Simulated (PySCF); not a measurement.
Gas-phase reaction: BH₂Cl = BH + HCl

Energies from PySCF, thermal terms from the rigid-rotor harmonic-oscillator model, ideal gas at 1 bar. † marks an energy on the PBE0/def2-TZVP geometry and frequencies. All species are closed-shell singlets. B3LYP is the form with VWN-RPA correlation. BH₂Cl: computed as isolated molecules; such fragments, hydroxides, amides, oligomers or adducts are transient or little studied in the gas.

BLYP/def2-TZVP† gives ΔH°(298 K) = 438 kJ.

Problem. What do PBE/def2-TZVP†, ωB97M-V/def2-TZVP†, B3LYP/def2-TZVP† give?

Solution. PBE/def2-TZVP†: 464 kJ; ωB97M-V/def2-TZVP†: 443 kJ; B3LYP/def2-TZVP†: 446 kJ. For scale, ΔH°(298 K) is 438 kJ at this level, 443 kJ at ωB97M-V/def2-TZVP†, and runs from 408 to 537 kJ over the 20 levels computed.
